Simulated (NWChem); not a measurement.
```csv
,SMILES,formula,geometry optimised at
A,[OH2]->[Cu][OH],CuH3O2,B3LYP/6-31G* (spherical d)
B,[CH3][SnH2][OH],CH6OSn,PBE0/def2-SVP
C,[NH]=[Hf]([F])[Cl],HfNHClF,PBE0/def2-SVP
D,O=[CH][GeH]([Cl])[Cl],CH2Cl2GeO,PBE-D3(BJ)/def2-SVP
```

Q: Rank by dipole moment, lowest first, as NWChem gives it at RPBE/def2-SVP; def2 core potentials past Kr. Flexible species stand in one conformer each, which need not be the lowest.

A: D (0.46 D), B (2.03 D), C (3.46 D), A (5.93 D)
